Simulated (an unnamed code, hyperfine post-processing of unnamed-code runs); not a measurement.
# LiGdSe2: working out a paramagnetic 7Li shift

A spin-polarised calculation (DFT, PBEsol+U, plane-wave PAW, default files (PAW set soft_2), collinear spin, scalar-relativistic; the unnamed code) with all Gd moments parallel (S = 3.5 each) puts a spin density ρ↑ − ρ↓ of -0.007466 e/Å³, counted along the moments, at one Li nucleus (10 Gd through links of 89 to 91° (16) and 180° (2)). Take g = 2, spin-only moments and Θ = 0 K (a pure Curie law); γ/2π of 7Li is 16.5483 MHz/T.

**Task.** Find the contact field, the hyperfine constant and the contact shift at 330 K and 250 K, supposing that the crystal is a paramagnet with these local moments at both.

1. A spin density ρ_s carries a moment density μB ρ_s, and the contact field is B_c = (2μ₀/3) μB ρ_s. For 1 e/Å³ that is 7.769 T, so B_c = -0.058 T.

2. With H = A S·I summed over the ions, A = γB_c/(2πS) = 16.5483 × −0.058 / 3.5 = -0.274 MHz.

3. In a field B0 the paramagnet reaches only a fraction of saturation, M/M_sat = g μB (S + 1) B0 / [3 k_B (T − Θ)]. At 330 K this is 6.1065e-03 per tesla, or 7.14 % at 11.7 T.

4. The shift is that fraction of B_c over B0, so B0 drops out: δ = -0.058 × 6.1065e-03 × 10⁶ = -354 ppm at 330 K.

5. At 250 K it scales by (330 − Θ)/(250 − Θ) = 1.320, to -468 ppm.

6. The sign says that the spin at the nucleus is opposite to the Gd moments, as where spin polarisation outweighs delocalisation. Over this level and the 2 others of the session's ladder with the same moment and an open gap (any hybrids aside), the field runs from -0.0614 to -0.0579 T. Orbital and pseudocontact parts are not included.

Wall times in the study that this comes from, which may hold more runs than are used here (unnamed code, LiGdSe2, 8 atoms), all on 4 threads of Arm Neoverse V2, shared host:

| run | level | k-mesh | cutoff | runs | wall time |
| --- | --- | --- | --- | --- | --- |
| relaxation of atoms and fields at the nuclei | PBEsol+U, spin-polarised | 5×5×5 | 420 eV | 1 | 29 s |
| SCF and fields at the nuclei | PBEsol+U, spin-polarised | 6×6×6 | 420 eV | 3 | 17 to 31 s each |
| SCF and fields at the nuclei | r2SCAN, spin-polarised | 6×6×6 | 500 eV | 1 | 62 s |
| SCF and fields at the nuclei | HSE06, spin-polarised | 4×4×4 | 420 eV | 1 | 1.9 min |
| SCF and fields at the nuclei | r2SCANh, spin-polarised | 4×4×4 | 500 eV | 1 | 2.6 min |

[Hosts, paths, dates, database ids (printed as entryN), source tags and the programs' standing remarks are cut or masked in the printed files.]
